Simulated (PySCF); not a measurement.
From computed data to an observable: oscillator strength and radiative lifetime

BrHMgS, SMILES [Mg]([SH])[Br].

Geometry: B3LYP-D3(BJ)/def2-TZVP. One conformer was computed; it need not be the lowest.

TDDFT-PBE0/def2-SVPD run with PySCF 2.14.0 puts the first singlet state with f over 0.02 at 4.48 eV (vertical), with the transition dipole (0.000, 0.000, 0.546) in atomic units.

Problem. Find the oscillator strength, the wavelength and the radiative lifetime that this transition would have in vacuum if emission retraced absorption.

Solution. 
|μ|² = 0.2981 au, so |μ| = 1.39 D. ΔE = 4.48/27.211 = 0.1646 hartree. f = (2/3) ΔE |μ|² = 0.033 (the program prints 0.033).
λ = 1239.84/4.48 = 277 nm; ν = 36134 cm⁻¹.
Einstein's coefficient A = 0.6670 ν² f s⁻¹ (ν in cm⁻¹) = 2.8e7 s⁻¹, so τ = 1/A = 35 ns. This state is S1. The figure is the radiative limit of this one transition; relaxation, internal conversion, crossing to triplets and a medium change what is measured.
